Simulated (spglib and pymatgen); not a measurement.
A powder of Fe₅Si₂B is tetragonal.

Simulated powder pattern, Cu Kα1, λ = 1.54056 Å (kinematic, ideal powder, no thermal factors, no anomalous dispersion; the 18 strongest lines at most, above 1 %, up to 2θ = 90°):

| 2θ (°) | I/Imax (%) |
|---|---|
| 29.02 | 5.2 |
| 32.53 | 33 |
| 40.83 | 26 |
| 42.68 | 54 |
| 43.51 | 15 |
| 44.15 | 17 |
| 46.06 | 22 |
| 46.67 | 27 |
| 47.74 | 100 |
| 50.86 | 33 |
| 68.14 | 6.5 |
| 69.59 | 10 |
| 75.61 | 8.4 |
| 76.52 | 12 |
| 77.10 | 14 |
| 77.56 | 16 |
| 79.29 | 20 |
| 88.47 | 6.1 |

Problem. What lattice and cell parameters give these lines?

Solution. Centring I, a = b = 8.6965 Å, c = 4.4168 Å, α = β = γ = 90.00°. Lines: 29.02° (220), 32.53° (310), 40.83° (002), 42.68° (321), 43.51° (112), 44.15° (330), 46.06° (202), 46.67° (420), 47.74° (411), 50.86° (222), 68.14° (620), 69.59° (512), 75.61° (323), 76.52° (631), 77.10° (532), 77.56° (710)+(550), 79.29° (413), 88.47° (004). The structure behind the pattern has space group I4/mcm (No. 140); the lines alone need not fix it.

The structure is the DFT-relaxed one (GGA, GGA+U or r2SCAN) of Materials Project entry mp-1188610. Worked out with spglib and pymatgen to 0.01 Å.
